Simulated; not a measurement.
## Input and output of a self-consistent single point for the (111) slab of La (cut from a parent of space group no. 194; 6 atoms in the cell)

Method: PBE, PAW files (plane waves).

This input was run:

Input for the program:
```yaml
# La
crystal:
  lattice:
    - [6.51416100, 0.00000000, 0.00000000]
    - [3.25708000, 6.38925700, 0.00000000]
    - [0.00000000, 0.00000000, 14.49300000]
  atoms:
    - { symbol: La, position: [0.74621600, 0.21304400, 0.34357800] }
    - { symbol: La, position: [0.18898600, 0.67147800, 0.40937900] }
    - { symbol: La, position: [0.29047000, 0.12811300, 0.46826200] }
    - { symbol: La, position: [0.73198000, 0.58090400, 0.53269100] }
    - { symbol: La, position: [0.83350700, 0.03895600, 0.59184400] }
    - { symbol: La, position: [0.26806300, 0.49906400, 0.65424700] }
basis:
  ecutwfc: 420.0
kpoints:
  mp_grid:
    grid: [6, 5, 1]
hamiltonian:
  xc: pbe
  pseudopotentials:
    paw: { folder: ./paw }
    kind: paw
efield:
  axis: 3
  dipole_correction: true
scf:
  occupations:
    method: methfessel_paxton
    width: 0.272
output:
  forces: true
  eigenvalues: true
```

Log, with long lists cut:

```
Pseudopotentials: kind: paw
Pseudopotential: La, paw, valence charge 11
Crystal: 6 atoms, lattice volume = 603.208 Å³
Basis set: ecut = 420 eV, 11767 PW (Γ), exchange–correlation on 90×96×200 points (8 copies of the dense FFT grid, shifted against one another)
Bands: 40, of which v1, the nominal top of the filled ones, is band 33 counted from 1 (32 counted from 0)
Symmetry: 1 space group operations
Space group: P1 (ITA 1), of the structure as read, at distance tolerance 8.4e-5 Å
k-points: 16 of 30 (time reversal used)
Initial density: superposition of atomic densities (neutral atoms: chi_scale 0, normalization atom)
Initial wavefunctions: pseudopotential atomic-orbital guess
Eigensolver: davidson
Functional: x = pbe(κ = 0.804, μ = 0.2195149727645171), c = pbe(β = 0.06672455060314922)
SCF iter   1: F=—  HF=-37502.973210 eV  |F-HF|=—  |Δ(HF+E_count)|=         —  Δρ=2.19e-2  dr2=3.17e1  ethr=3.10e-3  p=0.000 e·Å  D=3.98e-6 V/Å  ΔV_dip=-0.00 eV  dr2_dipole=1.27e-2  V_vac-E_F(+/−)=6.19/6.20 eV  ⟨swp⟩=5.2  Hψ=3425  notcnv=0
all-band conjugate gradients solve this SCF's bands
efield: sawtooth ramp at fractional position 0.9489 (placed from the atoms, in the widest stretch of the axis that holds none …
preconditioner: auto → LDOS
SCF iter   2: F=—  HF=-37498.270821 eV  |F-HF|=—  |Δ(HF+E_count)|=    4.70e0  S|Δr|=    0.00e0  Δρ=1.94e-2  dr2=1.24e1  ethr=3.10e-3  p=-0.023 e·Å  D=-6.93e-3 V/Å  ΔV_dip=0.10 eV  dr2_dipole=1.01e-1  V_vac-E_F(+/−)=2.11/2.01 eV  ⟨swp⟩=7.2  Hψ=7671  notcnv=0
automatic band count: the SCF goes on with 47 bands, as 40 were too few: the levels above may hold too much charge
SCF iter   3: F=—  HF=-37497.400945 eV  |F-HF|=—  |Δ(HF+E_count)|=   8.70e-1  S|Δr|=    0.00e0  Δρ=7.34e-3  dr2=2.51e0  ethr=3.10e-3  p=-0.006 e·Å  D=-1.84e-3 V/Å  ΔV_dip=0.03 eV  dr2_dipole=1.65e-4  V_vac-E_F(+/−)=3.56/3.54 eV  ⟨swp⟩=3.3  Hψ=1980  notcnv=0
SCF iter   4: F=—  HF=-37497.044775 eV  |F-HF|=—  |Δ(HF+E_count)|=   3.56e-1  S|Δr|=    0.00e0  Δρ=2.70e-3  dr2=3.57e-1  ethr=3.10e-3  p=-0.002 e·Å  D=-5.42e-4 V/Å  ΔV_dip=0.01 eV  dr2_dipole=4.16e-4  V_vac-E_F(+/−)=3.00/2.99 eV  ⟨swp⟩=5.4  Hψ=1513  notcnv=0
SCF iter   5: F=—  HF=-37497.026225 eV  |F-HF|=—  |Δ(HF+E_count)|=   1.86e-2  S|Δr|=    0.00e0  Δρ=1.24e-3  dr2=6.20e-2  ethr=5.41e-4  p=-0.003 e·Å  D=-9.87e-4 V/Å  ΔV_dip=0.01 eV  dr2_dipole=2.81e-4  V_vac-E_F(+/−)=2.65/2.65 eV  ⟨swp⟩=5.4  Hψ=1719  notcnv=0
SCF iter   6: F=—  HF=-37497.020759 eV  |F-HF|=—  |Δ(HF+E_count)|=   5.47e-3  S|Δr|=    0.00e0  Δρ=5.30e-4  dr2=1.21e-2  ethr=9.39e-5  p=-0.003 e·Å  D=-8.37e-4 V/Å  ΔV_dip=0.01 eV  dr2_dipole=1.46e-5  V_vac-E_F(+/−)=2.73/2.72 eV  ⟨swp⟩=2.6  Hψ=1073  notcnv=0
SCF iter   7: F=—  HF=-37497.020071 eV  |F-HF|=—  |Δ(HF+E_count)|=   6.88e-4  S|Δr|=    0.00e0  Δρ=1.44e-4  dr2=3.64e-4  ethr=1.83e-5  p=-0.003 e·Å  D=-9.45e-4 V/Å  ΔV_dip=0.01 eV  dr2_dipole=5.82e-6  V_vac-E_F(+/−)=2.77/2.77 eV  ⟨swp⟩=2.6  Hψ=1093  notcnv=0
SCF iter   8: F=—  HF=-37497.020073 eV  |F-HF|=—  |Δ(HF+E_count)|=   2.37e-6  S|Δr|=    0.00e0  Δρ=6.49e-5  dr2=7.63e-5  ethr=5.51e-7  p=-0.003 e·Å  D=-9.34e-4 V/Å  ΔV_dip=0.01 eV  dr2_dipole=6.20e-8  V_vac-E_F(+/−)=2.76/2.76 eV  ⟨swp⟩=5.4  Hψ=1799  notcnv=0
SCF iter   9: F=—  HF=-37497.019882 eV  |F-HF|=—  |Δ(HF+E_count)|=   1.91e-4  S|Δr|=    0.00e0  Δρ=3.02e-5  dr2=3.90e-5  ethr=1.16e-7  p=-0.003 e·Å  D=-9.81e-4 V/Å  ΔV_dip=0.01 eV  dr2_dipole=7.75e-8  V_vac-E_F(+/−)=2.76/2.75 eV  ⟨swp⟩=4.2  Hψ=1645  notcnv=0
SCF iter  10: F=—  HF=-37497.019879 eV  |F-HF|=—  |Δ(HF+E_count)|=   3.38e-6  S|Δr|=    0.00e0  Δρ=9.21e-6  dr2=1.73e-6  ethr=5.91e-8  p=-0.003 e·Å  D=-9.90e-4 V/Å  ΔV_dip=0.01 eV  dr2_dipole=7.92e-10  V_vac-E_F(+/−)=2.76/2.76 eV  ⟨swp⟩=2.0  Hψ=869  notcnv=0
SCF iter  11: F=—  HF=-37497.019879 eV  |F-HF|=—  |Δ(HF+E_count)|=   3.81e-7  S|Δr|=    0.00e0  Δρ=4.33e-6  dr2=5.35e-7  ethr=2.62e-9  p=-0.003 e·Å  D=-9.94e-4 V/Å  ΔV_dip=0.01 eV  dr2_dipole=6.27e-9  V_vac-E_F(+/−)=2.76/2.76 eV  ⟨swp⟩=5.3  Hψ=1802  notcnv=0
SCF iter  12: F=-37497.019879 eV  HF=-37497.019879 eV  |F-HF|=3.60e-8  |Δ(HF+E_count)|=   1.01e-7  S|Δr|=    0.00e0  Δρ=1.35e-6  dr2=6.11e-8  ethr=1.52e-10  p=-0.003 e·Å  D=-9.98e-4 V/Å  ΔV_dip=0.01 eV  dr2_dipole=2.93e-12  V_vac-E_F(+/−)=2.76/2.76 [...]
WARN: efield: at this solve's end the planar-averaged density reaches 5.32e-4 e/Å³ inside the ramp window [0.8799, 0.1179] (bound 1e-5 e/Å³) …
SCF 1 converged in 12 iterations: F = -37497.019879 eV  dr2 = 6.11e-8
SCF converged after 12 iterations
Stability not checked (fill_not_monotonic)
Free energy (F): -37497.019879 eV
Harris-Foulkes:  -37497.019879 eV  (|F-HF|=3.60e-8)
Internal energy: -37497.017933 eV  (E = F + TS)
E sigma→0 (E₀):  -37497.019393 eV
Entropy (-TS):   -0.001946 eV (-0.324 meV/atom)
Fermi energy:    2.433050 eV
Step filling:    the computed levels leave a gap of 0.0089 eV = 0.0 smearing widths
Dipole field:    D = -0.000996 V/Å  (p = -0.003322 e·Å, saw-weighted, corrected)
Work function:   Φ+ = withheld (plateau slope 5.8e-2 eV/Å)   Φ− = withheld (plateau slope 3.5e-2 eV/Å)
Levels:          The Fermi level and band energies are counted from a zero that moves with the ramp; work functions are not
Vacuum region:   at the solve's end the planar-averaged density reaches 5.32e-4 e/Å³ inside the ramp window [0.8799, 0.1179] (bound 1e-5 e/Å³)
--- Per-component energies (eV) ---
  E_band       = -856.330157
  E_kinetic    = 1102.432362
  E_local      = -11096.205925  (includes V_loc(G=0)·N_el)
  E_nonlocal   = 522.860323
  E_hartree    = 4952.615034
  E_xc         = -846.215479
  E_vxc        = -855.416230  (∫ρ·V_xc dr)
  E_paw        = -32496.699509  (= ΣΔE_a)
  E_vpaw       = -435.208678  (= ΣTr[D̂ρ^β])
  E_aug_tail   = -0.000004  (compensation charges beyond the density's cutoff)
  E_efield     = 0.000002  (sawtooth field / dipole correction)
  E_vefield    = 0.001040  (∫n·V_field dr)
  E_ewald      = 364.195263
  E_smearing   = -0.001946  (= −TS)
  E_closure    = 0.000000  (closes the sum)
  Σ components = -37497.019879   (vs F -37497.019879, Δ=0.00e0)
--- Forces (eV/Å), atoms counted from 1 ---
  atom   1  La     0.20788551     0.04769365     0.46777750
  atom   2  La    -0.30598738     0.00436663     0.08773414
  atom   3  La    -0.27942399     0.02100082     0.12599744
  atom   4  La     0.27164116    -0.00633073    -0.16798699
  atom   5  La     0.26932423     0.01577614    -0.12983560
  atom   6  La    -0.16343225    -0.08250592    -0.38365135
  max |Σ_I F_I| component: 3.51e-5 eV/Å
--- Band table (eV; the first three rows and the last of 16) ---
  k-point 0: bands = ["-31.1780", "-31.1251", "-30.6519", "-30.6032", "-30.4257", "-30.3834", "-15.0495", "-14.9620", "-14.9245", "-14.9111", "-14.8922", "-14.8664", "-14.6102", "-14.5381", "-14.3751", "-14.2627", "-14.2342", "-14.0956", "-14.0851", [...]
  k-point 1: bands = ["-31.1774", "-31.1244", "-30.6494", "-30.6044", "-30.4232", "-30.3891", "-15.0117", "-14.9481", "-14.9272", "-14.9001", "-14.8801", "-14.8438", "-14.5747", "-14.5034", "-14.3974", "-14.2719", "-14.2634", "-14.1346", "-14.1128", [...]
  k-point 2: bands = ["-31.1763", "-31.1233", "-30.6450", "-30.6067", "-30.4155", "-30.4023", "-14.9690", "-14.9195", "-14.9097", "-14.8832", "-14.8624", "-14.7974", "-14.5019", "-14.4414", "-14.4095", "-14.3649", "-14.2609", "-14.1647", "-14.1260", [...]
  k-point 15: bands = ["-31.1764", "-31.1234", "-30.6377", "-30.6031", "-30.4437", "-30.3850", "-15.0074", "-14.9661", "-14.9508", "-14.9000", "-14.8794", "-14.8234", "-14.4939", "-14.4114", "-14.3815", "-14.3415", "-14.2205", "-14.1457", [...]
```

The run converged in 12 iterations.

The starting cell was generated: these elements placed on a structure prototype, without a prior relaxation; it need not be a known phase or ordering of this composition. The slab is cut from that crystal, and its faces are unrelaxed. Its atoms were displaced at random.

Cost on one core of a shared machine: roughly 2 min.
